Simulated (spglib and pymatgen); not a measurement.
This cell was written in a non-standard basis with a shifted origin.

```yaml
crystal:
  lattice:
    - [0.00000, -6.52026, 0.00000]
    - [7.45954, 0.00000, 8.91300]
    - [3.72977, -3.26013, 8.91300]
  atoms:
    - { symbol: Al, position: [0.28583, 0.37061, 0.04157] }
    - { symbol: Al, position: [0.02029, 0.14717, 0.76501] }
    - { symbol: Al, position: [0.97207, 0.39691, 0.26527] }
    - { symbol: Al, position: [0.38201, 0.87061, 0.04157] }
    - { symbol: Al, position: [0.60867, 0.85730, 0.70647] }
    - { symbol: Al, position: [0.83405, 0.62087, 0.54131] }
    - { symbol: Al, position: [0.47207, 0.89691, 0.26527] }
    - { symbol: Al, position: [0.33405, 0.12087, 0.54131] }
    - { symbol: Al, position: [0.91185, 0.16048, 0.10011] }
    - { symbol: Al, position: [0.69745, 0.66048, 0.10011] }
    - { symbol: Al, position: [0.92411, 0.64717, 0.76501] }
    - { symbol: Al, position: [0.39427, 0.35730, 0.70647] }
    - { symbol: Ru, position: [0.86803, 0.50889, 0.40329] }
    - { symbol: Ru, position: [0.43809, 0.00889, 0.40329] }
```

Reduce this cell to its standard setting and name the space group.

Orthorhombic, point group mmm, Pearson symbol oS28; the primitive cell holds 14 atoms. Sites, in one of the equivalent choices of origin:

Space group Cmcm (No. 63); a = 7.460 Å, b = 6.520 Å, c = 8.913 Å, α = β = γ = 90.00°

| atom | site | symmetry | x | y | z |
|---|---|---|---|---|---|
| Al | 8e | 2.. | 0.3190 | 0.0000 | 0.0000 |
| Al | 8f | m.. | 0.0000 | 0.1428 | 0.0984 |
| Al | 8g | ..m | 0.3191 | 0.2981 | 0.2500 |
| Ru | 4c | m2m | 0.0000 | 0.4650 | 0.2500 |

Structure: Materials Project mp-16529, relaxed with DFT. Analysis: spglib and pymatgen, 0.01 Å.
